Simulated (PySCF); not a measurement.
Gas-phase reaction: GaH + 2 OH ⇌ GaH₃ + O₂

Energies from PySCF (xtb for GFN2), thermal terms from the rigid-rotor harmonic-oscillator model, ideal gas at 1 bar. † marks an energy on the PBE0/def2-TZVP geometry and frequencies; other levels use their own. MP2 and CCSD(T) freeze the core. 6-31G* has spherical d functions here. Open shells (unrestricted): OH (multiplicity 2), O₂ (multiplicity 3); the rest are closed-shell singlets. GFN2 has no spin-polarisation term. Spin-orbit splitting is ignored; it lowers the true energy and changes the entropy of OH. B3LYP is the form with VWN-RPA correlation. Ga: all electrons, no relativistic terms. GaH, GaH₃: computed as isolated molecules; such fragments, hydroxides, amides, oligomers or adducts are transient or little studied in the gas. MP2 isn't extrapolated to the basis-set limit. CCSD(T) isn't extrapolated to the basis-set limit.

```
level                ΔH°(298 K), kJ
-------------------  --------------
B3LYP/6-31G*                   -189
CCSD(T)/def2-TZVPP†            -154
GFN2-xTB                       -124
HF/6-31G*                         ?
MP2/def2-TZVPP†                -191
PBE0/def2-QZVP†                   ?
PBE0/def2-SVP†                 -207
PBE0/def2-TZVP                 -177
r2SCAN/def2-TZVP†                 ?
ωB97M-V/def2-TZVP†             -166
ωB97X-V/def2-TZVP†                ?
```

Problem. Complete the blanks.

Solution. 
- HF/6-31G*, ΔH°(298 K), kJ: -37
- PBE0/def2-QZVP†, ΔH°(298 K), kJ: -167
- r2SCAN/def2-TZVP†, ΔH°(298 K), kJ: -196
- ωB97X-V/def2-TZVP†, ΔH°(298 K), kJ: -195
